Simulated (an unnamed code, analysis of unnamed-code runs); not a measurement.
**Migration in Li5AuO4 (C2/m): V_O hop (2.9 Å), charge +2**

Wanted: path and barrier of a jump of O in Li5AuO4 (C2/m) at charge +2. The case: V_O hop (2.9 Å), in a cell of 80 host atoms with 1 O taken out.

Calculated with the unnamed code; plane-wave PAW DFT, PBEsol; nudged elastic band between two relaxed defect structures at fixed charge in a uniform background.

### Step 1. Set-up

The cell holds 79 atoms: 40 Li, 8 Au and 31 O. Cell: a = 9.403 Å, b = 9.404 Å, c = 9.396 Å, α = 90.0°, β = 102.9°, γ = 90.0°. It derives from Li5AuO4 (space group C2/m). Nearest the centre at fractional (0.500, 0.648, 0.750): Li60 at 1.36 Å, Au70 at 1.39 Å, O78 at 1.45 Å, Li28 at 2.41 Å, Li67 at 2.42 Å, Li64 at 2.44 Å, Li44 at 2.44 Å, O36 at 2.68 Å. The cell carries charge +2.

The cell's shortest repeat is 9.4 Å.

### Step 2. Relaxation of the start point, charge +2

A barrier is counted from a minimum, so both ends are relaxed first. Small random displacements break the symmetry of the ideal sites, so that the defect can distort if it gains by it. The charge of +2 is set by the electron count, and a uniform background keeps the cell neutral.

Contents of qp2.start/input.yaml:

```yaml
crystal:
  lattice:
    - [9.40268524, 0.0, -0.02548652]
    - [0.0, 9.40405317, 0.0]
    - [-2.07562506, 0.0, 9.16358709]
  atoms:
    - { symbol: Li, position: [0.0, 0.7924353, 0.25] }
    - { symbol: Li, position: [0.25, 0.2924353, 0.25] }
    - { symbol: Li, position: [0.0, 0.28254642, 0.0] }
    - { symbol: Li, position: [0.25, 0.78254642, 0.0] }
    - { symbol: Li, position: [0.0, 0.71745358, 0.0] }
    - { symbol: Li, position: [0.25, 0.21745358, 0.0] }
    - { symbol: Li, position: [0.0, 0.2075647, 0.25] }
    - { symbol: Li, position: [0.25, 0.7075647, 0.25] }
    - { symbol: Li, position: [0.0, 0.0, 0.0] }
    - { symbol: Li, position: [0.25, 0.5, 0.0] }
    - { symbol: Au, position: [0.0, 0.5, 0.25] }
    - { symbol: Au, position: [0.25, 0.0, 0.25] }
    - { symbol: O, position: [0.12789862, 0.85260183, 0.12509074] }
    - { symbol: O, position: [0.37789862, 0.35260183, 0.12509074] }
    - { symbol: O, position: [0.12210138, 0.35260183, 0.37490926] }
    - { symbol: O, position: [0.37210138, 0.85260183, 0.37490926] }
    - { symbol: O, position: [0.12789862, 0.14739817, 0.12509074] }
    - { symbol: O, position: [0.37789862, 0.64739817, 0.12509074] }
    - { symbol: O, position: [0.12210138, 0.64739817, 0.37490926] }
    - { symbol: O, position: [0.37210138, 0.14739817, 0.37490926] }
    - { symbol: Li, position: [0.0, 0.7924353, 0.75] }
    - { symbol: Li, position: [0.25, 0.2924353, 0.75] }
    - { symbol: Li, position: [0.0, 0.28254642, 0.5] }
    - { symbol: Li, position: [0.25, 0.78254642, 0.5] }
    - { symbol: Li, position: [0.0, 0.71745358, 0.5] }
    - { symbol: Li, position: [0.25, 0.21745358, 0.5] }
    - { symbol: Li, position: [0.0, 0.2075647, 0.75] }
    - { symbol: Li, position: [0.25, 0.7075647, 0.75] }
    - { symbol: Li, position: [0.0, 0.0, 0.5] }
    - { symbol: Li, position: [0.25, 0.5, 0.5] }
    - { symbol: Au, position: [0.0, 0.5, 0.75] }
    - { symbol: Au, position: [0.25, 0.0, 0.75] }
    - { symbol: O, position: [0.12789862, 0.85260183, 0.62509074] }
    - { symbol: O, position: [0.37789862, 0.35260183, 0.62509074] }
    - { symbol: O, position: [0.12210138, 0.35260183, 0.87490926] }
    - { symbol: O, position: [0.37210138, 0.85260183, 0.87490926] }
    - { symbol: O, position: [0.12789862, 0.14739817, 0.62509074] }
    - { symbol: O, position: [0.12210138, 0.64739817, 0.87490926] }
    - { symbol: O, position: [0.37210138, 0.14739817, 0.87490926] }
    - { symbol: Li, position: [0.5, 0.7924353, 0.25] }
    - { symbol: Li, position: [0.75, 0.2924353, 0.25] }
    - { symbol: Li, position: [0.5, 0.28254642, 0.0] }
    - { symbol: Li, position: [0.75, 0.78254642, 0.0] }
    - { symbol: Li, position: [0.5, 0.71745358, 0.0] }
    - { symbol: Li, position: [0.75, 0.21745358, 0.0] }
    - { symbol: Li, position: [0.5, 0.2075647, 0.25] }
    - { symbol: Li, position: [0.75, 0.7075647, 0.25] }
    - { symbol: Li, position: [0.5, 0.0, 0.0] }
    - { symbol: Li, position: [0.75, 0.5, 0.0] }
    - { symbol: Au, position: [0.5, 0.5, 0.25] }
    - { symbol: Au, position: [0.75, 0.0, 0.25] }
    - { symbol: O, position: [0.62789862, 0.85260183, 0.12509074] }
    - { symbol: O, position: [0.87789862, 0.35260183, 0.12509074] }
    - { symbol: O, position: [0.62210138, 0.35260183, 0.37490926] }
    - { symbol: O, position: [0.87210138, 0.85260183, 0.37490926] }
    - { symbol: O, position: [0.62789862, 0.14739817, 0.12509074] }
    - { symbol: O, position: [0.87789862, 0.64739817, 0.12509074] }
    - { symbol: O, position: [0.62210138, 0.64739817, 0.37490926] }
    - { symbol: O, position: [0.87210138, 0.14739817, 0.37490926] }
    - { symbol: Li, position: [0.5, 0.7924353, 0.75] }
    - { symbol: Li, position: [0.75, 0.2924353, 0.75] }
    - { symbol: Li, position: [0.5, 0.28254642, 0.5] }
    - { symbol: Li, position: [0.75, 0.78254642, 0.5] }
    - { symbol: Li, position: [0.5, 0.71745358, 0.5] }
    - { symbol: Li, position: [0.75, 0.21745358, 0.5] }
    - { symbol: Li, position: [0.5, 0.2075647, 0.75] }
    - { symbol: Li, position: [0.75, 0.7075647, 0.75] }
    - { symbol: Li, position: [0.5, 0.0, 0.5] }
    - { symbol: Li, position: [0.75, 0.5, 0.5] }
    - { symbol: Au, position: [0.5, 0.5, 0.75] }
    - { symbol: Au, position: [0.75, 0.0, 0.75] }
    - { symbol: O, position: [0.62789862, 0.85260183, 0.62509074] }
    - { symbol: O, position: [0.87789862, 0.35260183, 0.62509074] }
    - { symbol: O, position: [0.62210138, 0.35260183, 0.87490926] }
    - { symbol: O, position: [0.87210138, 0.85260183, 0.87490926] }
    - { symbol: O, position: [0.62789862, 0.14739817, 0.62509074] }
    - { symbol: O, position: [0.87789862, 0.64739817, 0.62509074] }
    - { symbol: O, position: [0.62210138, 0.64739817, 0.87490926] }
    - { symbol: O, position: [0.87210138, 0.14739817, 0.87490926] }
total_charge: 2
basis:
  ecutwfc: 420
  xc_grid: 2
hamiltonian:
  xc: pbesol
kpoints:
  mp_grid: { grid: [1, 1, 1], shift: [0.25, 0.25, 0.25] }
scf:
  occupations: { method: fixed }
  max_iter: 150
output:
  forces: true
relax:
  f_tol: 0.02
  max_steps: 70
  random_displacement: { amplitude: 0.03, seed: 2552 }
```

Command:

```
dft run input.yaml --threads 4 --pin off --max-ram 14131MiB --backend cpu --events-out ev --progress --plain --runs-dir out
```

Numbers of over 12 decimals in the logs are rounded to 6 here.

Output:

```text
[... repeated set-up lines and file paths are left out, and long positions are rounded to six places ...]
The last accepted step is kept in <dir> (removed where the run ends without a failure and the disk answers)
Engine: dft, aarch64-unknown-linux-gnu
Pseudopotentials: kind: paw
Pseudopotential: Li, paw, valence charge 3, recommended cutoff 420 eV (normal), Li.paw
Pseudopotential: Au, paw, valence charge 19, recommended cutoff 420 eV (normal), Au.paw
Pseudopotential: O, paw, valence charge 6, recommended cutoff 420 eV (normal), O.paw
Functional definition: PBEsol
  exchange = pbesol_x
  correlation = pbesol_c
Crystal: 79 atoms, lattice volume = 809.778 Å³
Basis set: ecut = 420 eV, 15817 PW (Γ), exchange–correlation on 128×128×128 points (8 copies of the dense FFT grid, shifted against one another)
Bands: 307, of which v1, the nominal top of the filled ones, is band 228 counted from 1 (227 counted from 0)
Symmetry: 1 space group operations
k-points: 1
Non-local potential: Li, projectors of the file, l = 0: 3, l = 1: 2, l = 2: 1
Non-local potential: Au, projectors of the file, l = 0: 3, l = 1: 2, l = 2: 2, l = 3: 1
Non-local potential: O, projectors of the file, l = 0: 2, l = 1: 2, l = 2: 1
PAW form: soft (Blöchl's): semilocal exchange-correlation on the pseudo side does not see the compensation charge
PAW frozen core: Au, regenerated for the run's functional, and the local potential with it (the file was generated under x = pbe(κ = 0.804, μ = 0.219515), c = pbe(β = 0.066725))
PAW frozen core: O, regenerated for the run's functional, and the local potential with it (the file was generated under x = pbe(κ = 0.804, μ = 0.219515), c = pbe(β = 0.066725))
PAW one-centre angular grid: Li, 110 points (default); XC on 64 Gauss nodes
PAW one-centre angular grid: Au, 590 points (default); XC on 64 Gauss nodes
PAW one-centre angular grid: O, 110 points (default); XC on 64 Gauss nodes
Initial density: superposition of atomic densities (neutral atoms scaled as one to the charged cell's electrons: chi_scale 0, normalization atom), corrected by the library's trained network
Initial wavefunctions: pseudopotential atomic-orbital guess
Functional: x = pbesol(κ = 0.804, μ = 0.123457), c = pbesol(β = 0.046)
SCF iter   1: F=—  HF=-129617.621998 eV  |F-HF|=—  |Δ(HF+E_count)|=         —  Δρ=2.28e-2  dr2=7.77e0  ethr=1.77e-3  ⟨swp⟩=5.0  Hψ=892  notcnv=0  defer=75
preconditioner: auto → Resta (q_TF=auto, 2.479 Å⁻¹)  ε∞=3.8  [insulator: Δε(μ)=0.633 eV  Ē_g=13.695 eV  n_scr=218 (ndim 8)  ℏωp=23.0 eV  f_vac=0.073  ε∞_Penn≈3.8]
SCF iter   2: F=—  HF=-129617.025023 eV  |F-HF|=—  |Δ(HF+E_count)|=   5.97e-1  Δρ=2.63e-2  dr2=8.02e0  ethr=1.70e-3  ⟨swp⟩=2.0  Hψ=480  notcnv=0  defer=70
SCF iter   3: F=—  HF=-129616.370959 eV  |F-HF|=—  |Δ(HF+E_count)|=   6.54e-1  Δρ=1.05e-2  dr2=2.05e0  ethr=1.70e-3  ⟨swp⟩=2.0  Hψ=420  notcnv=0  defer=75
SCF iter   4: F=—  HF=-129616.225618 eV  |F-HF|=—  |Δ(HF+E_count)|=   1.45e-1  Δρ=6.99e-3  dr2=6.95e-1  ethr=4.50e-4  ⟨swp⟩=2.0  Hψ=238  notcnv=0  defer=71
SCF iter   5: F=—  HF=-129616.196883 eV  |F-HF|=—  |Δ(HF+E_count)|=   2.87e-2  Δρ=5.92e-3  dr2=5.78e-1  ethr=1.52e-4  ⟨swp⟩=2.0  Hψ=305  notcnv=0  defer=65
automatic band count: iteration 5 solves 296 bands in place of 307: the levels show a gap, and the empty bands left out lie too high to hold charge; the band table lists the bands solved (type scf.n_extra_bands for more)
SCF iter   6: F=—  HF=-129616.180479 eV  |F-HF|=—  |Δ(HF+E_count)|=   1.64e-2  Δρ=1.37e-2  dr2=3.04e0  ethr=1.27e-4  ⟨swp⟩=3.0  Hψ=417  notcnv=0  defer=70  recentre
automatic band count: iteration 6 solves 307 bands in place of 296: the levels no longer show a gap clear of their residuals, so the SCF keeps every band
SCF iter   7: F=—  HF=-129616.175576 eV  |F-HF|=—  |Δ(HF+E_count)|=   4.90e-3  Δρ=4.07e-3  dr2=2.76e-1  ethr=1.27e-4  ⟨swp⟩=1.0  Hψ=315  notcnv=0  defer=70
SCF iter   8: F=—  HF=-129616.168882 eV  |F-HF|=—  |Δ(HF+E_count)|=   6.69e-3  Δρ=3.21e-3  dr2=1.77e-1  ethr=6.06e-5  ⟨swp⟩=1.0  Hψ=237  notcnv=0  defer=70
SCF iter   9: F=—  HF=-129616.165107 eV  |F-HF|=—  |Δ(HF+E_count)|=   3.77e-3  Δρ=2.20e-3  dr2=7.95e-2  ethr=3.87e-5  ⟨swp⟩=1.0  Hψ=237  notcnv=0  defer=70
SCF iter  10: F=—  HF=-129616.163659 eV  |F-HF|=—  |Δ(HF+E_count)|=   1.45e-3  Δρ=2.11e-3  dr2=7.72e-2  ethr=1.74e-5  ⟨swp⟩=1.0  Hψ=237  notcnv=0  defer=70
[...]
SCF iter 144: F=—  HF=-129616.159391 eV  |F-HF|=—  |Δ(HF+E_count)|=   3.46e-6  Δρ=2.62e-4  dr2=1.15e-3  ethr=2.80e-8  ⟨swp⟩=1.0  Hψ=237  notcnv=0  defer=70
SCF iter 145: F=—  HF=-129616.159387 eV  |F-HF|=—  |Δ(HF+E_count)|=   3.73e-6  Δρ=2.55e-4  dr2=1.09e-3  ethr=2.80e-8  ⟨swp⟩=1.0  Hψ=237  notcnv=0  defer=70
SCF iter 146: F=—  HF=-129616.159388 eV  |F-HF|=—  |Δ(HF+E_count)|=   3.53e-7  Δρ=2.62e-4  dr2=1.16e-3  ethr=2.80e-8  ⟨swp⟩=1.0  Hψ=237  notcnv=0  defer=70
SCF iter 147: F=—  HF=-129616.159387 eV  |F-HF|=—  |Δ(HF+E_count)|=   3.01e-7  Δρ=2.54e-4  dr2=1.08e-3  ethr=2.80e-8  ⟨swp⟩=1.0  Hψ=237  notcnv=0  defer=70
SCF iter 148: F=—  HF=-129616.163017 eV  |F-HF|=—  |Δ(HF+E_count)|=   3.63e-3  Δρ=1.66e-2  dr2=4.64e0  ethr=2.80e-8  ⟨swp⟩=1.0  Hψ=674  notcnv=0  recentre
SCF iter 149: F=—  HF=-129616.159383 eV  |F-HF|=—  |Δ(HF+E_count)|=   3.63e-3  Δρ=2.55e-4  dr2=1.09e-3  ethr=2.80e-8  ⟨swp⟩=1.0  Hψ=616  notcnv=0
SCF iter 150: F=—  HF=-129616.159388 eV  |F-HF|=—  |Δ(HF+E_count)|=   5.39e-6  Δρ=2.55e-4  dr2=1.09e-3  ethr=2.80e-8  ⟨swp⟩=1.0  Hψ=626  notcnv=0
Error: did not converge after 150 iterations: dr2 = 1.09e-3 (threshold 1.00e-5), under the density mixer `msr1`, which `scf.mixing.algorithm: auto` chose by the deck's other keys (type `scf.mixing.algorithm: msr1` to keep it); [...]
```

Elapsed: 1.8 min, on 4 threads of Arm Neoverse V1, shared host; peak memory 1.4 GiB.

Residual by cycle:

cycle, log10 residual and a bar from the least value:
```
        1        0.9 ##############################
       15       -0.9 #################
       28        0.5 ###########################
       42        0.7 #############################
       55       -3.3 #
       69       -3.4 
       82       -3.0 ###
       96       -3.0 ###
      109       -2.9 ###
      123       -3.0 ###
      136       -2.9 ###
      150       -3.0 ###
```

No converged result was reached; the numbers in the log don't describe the system.

After 150 cycles the residual stands at 0.0011, against 4.7 at cycle 76 and a least value of 1.3e-4. The cap of 150 cycles in the input ended the loop.

The program's message: “Error: did not converge after 150 iterations: dr2 = 1.09e-3 (threshold 1.00e-5), under the density mixer `msr1`, which `scf.mixing.algorithm: auto` chose by the deck's other keys (type `scf.mixing.alg …”

### Step 3. Relaxation of the start point, charge +2

The ends come first: from an unrelaxed start the top is counted from too high an energy, and the barrier comes out too low. Small random displacements break the symmetry of the ideal sites, so that the defect can distort if it gains by it. The charge of +2 is set by the electron count, and a uniform background keeps the cell neutral. A width of 0.01 eV lets levels that lie close at the Fermi energy share an electron.

Contents of qp2.start_smeared/input.yaml:

```yaml
crystal:
  lattice:
    - [9.40268524, 0.0, -0.02548652]
    - [0.0, 9.40405317, 0.0]
    - [-2.07562506, 0.0, 9.16358709]
  atoms:
    - { symbol: Li, position: [0.0, 0.7924353, 0.25] }
    - { symbol: Li, position: [0.25, 0.2924353, 0.25] }
[... 21 atom lines left out ...]
    - { symbol: Li, position: [0.25, 0.78254642, 0.5] }
[... 3 atom lines left out ...]
    - { symbol: Li, position: [0.25, 0.7075647, 0.75] }
[... 5 atom lines left out ...]
    - { symbol: O, position: [0.37789862, 0.35260183, 0.62509074] }
[... 1 atom line left out ...]
    - { symbol: O, position: [0.37210138, 0.85260183, 0.87490926] }
[... 7 atom lines left out ...]
    - { symbol: Li, position: [0.5, 0.71745358, 0.0] }
[... 15 atom lines left out ...]
    - { symbol: Li, position: [0.5, 0.7924353, 0.75] }
[... 3 atom lines left out ...]
    - { symbol: Li, position: [0.5, 0.71745358, 0.5] }
[... 2 atom lines left out ...]
    - { symbol: Li, position: [0.75, 0.7075647, 0.75] }
[... 2 atom lines left out ...]
    - { symbol: Au, position: [0.5, 0.5, 0.75] }
[... 1 atom line left out ...]
    - { symbol: O, position: [0.62789862, 0.85260183, 0.62509074] }
[... 1 atom line left out ...]
    - { symbol: O, position: [0.62210138, 0.35260183, 0.87490926] }
[... 3 atom lines left out ...]
    - { symbol: O, position: [0.62210138, 0.64739817, 0.87490926] }
    - { symbol: O, position: [0.87210138, 0.14739817, 0.87490926] }
total_charge: 2
basis:
  ecutwfc: 420
  xc_grid: 2
hamiltonian:
  xc: pbesol
kpoints:
  mp_grid: { grid: [1, 1, 1], shift: [0.25, 0.25, 0.25] }
scf:
  occupations: { method: fermi_dirac, width: 0.01 }
  max_iter: 150
output:
  forces: true
relax:
  f_tol: 0.02
  max_steps: 70
  random_displacement: { amplitude: 0.03, seed: 2552 }
```

Output:

```text
[...]
Crystal: 79 atoms, lattice volume = 809.778 Å³
Basis set: ecut = 420 eV, 15817 PW (Γ), exchange–correlation on 128×128×128 points (8 copies of the dense FFT grid, shifted against one another)
Bands: 307, of which v1, the nominal top of the filled ones, is band 228 counted from 1 (227 counted from 0)
Symmetry: 1 space group operations
k-points: 1
[...]
SCF iter   1: F=—  HF=-129617.611610 eV  |F-HF|=—  |Δ(HF+E_count)|=         —  Δρ=2.28e-2  dr2=7.75e0  ethr=1.77e-3  ⟨swp⟩=6.0  Hψ=1198  notcnv=0  defer=25
[...]
SCF iter  15: F=-129616.170590 eV  HF=-129616.170598 eV  |F-HF|=8.09e-6  |Δ(HF+E_count)|=   1.67e-6  Δρ=2.66e-5  dr2=9.41e-6  ethr=2.19e-9  ⟨swp⟩=3.0  Hψ=745  notcnv=0
SCF 1 converged in 15 iterations: F = -129616.170590 eV  dr2 = 9.41e-6
[...]
F+E_penalty+E_count = -129617.55421185 eV   max|allowed force component| = 1.174e-2 eV/Å
  atoms:
    - { symbol: Li, position: [-0.002152, 0.790963, 0.247001] }
    - { symbol: Li, position: [0.249547, 0.289917, 0.247342] }
[...]
- { symbol: Li, position: [0.239508, 0.712114, 0.758727] }
[...]
- { symbol: O, position: [0.370837, 0.369760, 0.620570] }
    [... 1 atom left out ...]
    - { symbol: O, position: [0.373900, 0.846941, 0.867232] }
[...]
- { symbol: Li, position: [0.501876, 0.712141, 0.002162] }
[...]
- { symbol: Li, position: [0.526294, 0.814203, 0.774004] }
    [... 3 atoms left out ...]
    - { symbol: Li, position: [0.508896, 0.734029, 0.489975] }
    [... 2 atoms left out ...]
    - { symbol: Li, position: [0.753098, 0.704262, 0.749543] }
    [... 2 atoms left out ...]
    - { symbol: Au, position: [0.500891, 0.502765, 0.753008] }
    [... 1 atom left out ...]
    - { symbol: O, position: [0.627050, 0.851935, 0.625230] }
    [... 5 atoms left out ...]
    - { symbol: O, position: [0.624391, 0.648737, 0.875040] }
    [... 1 atom left out ...]
[key lines of the parts left out:]
SCF converged after 8 iterations
Free energy (F): -129617.554212 eV
Fermi energy:    5.374590 eV
```

Wall time 1.8 min (4 threads); peak memory 1.5 GiB.

The steps of the relaxation:

| step | energy less that of the first step (eV) | largest force component (eV/Å) |
| --- | --- | --- |
| 1 | 0.0000 | 1.5048 |
| 2 | -0.9454 | 0.5813 |
| 3 | -1.2982 | 0.4969 |
| 4 | -1.3504 | 0.3456 |
| 5 | -1.3300 | 0.2417 |
| 6 | -1.3814 | 0.0731 |
| 7 | -1.3832 | 0.0411 |
| 8 | -1.3836 | 0.0117 |

Relaxation step 5 was tried and not accepted.

The atoms that moved most (Å, from the sites as typed, ahead of the random displacement, the mean shift of all atoms taken out):

| atom | dx | dy | dz | length |
| --- | --- | --- | --- | --- |
| Li24 | -0.186 | 0.276 | -0.248 | 0.415 |
| Li60 | 0.199 | 0.205 | 0.223 | 0.362 |
| Li30 | -0.144 | -0.147 | -0.141 | 0.249 |
| Li64 | 0.106 | 0.157 | -0.089 | 0.209 |
| O34 | -0.056 | 0.162 | -0.038 | 0.176 |
| Li28 | -0.115 | 0.044 | 0.083 | 0.149 |
| Li45 | 0.057 | -0.087 | 0.089 | 0.137 |
| O36 | 0.034 | -0.053 | -0.067 | 0.092 |

Neighbours of O78 at the end:

| atom | distance (Å) |
| --- | --- |
| Li44 | 1.930 |
| Li67 | 1.941 |
| Li60 | 1.945 |
| Li43 | 1.978 |
| Au70 | 1.988 |
| Li49 | 2.064 |
| O74 | 2.757 |
| O57 | 2.975 |
| O36 | 2.992 |
| O52 | 3.007 |
| O75 | 3.013 |
| O72 | 3.031 |

Read from the output:

```
free energy                                                                                       : -129617.5542 eV
r.m.s. move of the farther half of the atoms                                                      : 0.03578 Å
largest move from the ideal geometry of this structure, a common shift of the far atoms taken out : 0.4205 Å
```

The relaxation gained 1.384 eV and ended with a largest force component of 0.012 eV/Å.

(Part 1 of 4 ends here.)

[Logs are printed without paths, hosts, clocks, repeated set-up lines and the standing remarks that a program may print on its own settings, such as how far it seeks lower states.]

[Hosts, paths, dates, database ids (printed as entryN), source tags and the programs' standing remarks are cut or masked in the printed files.]
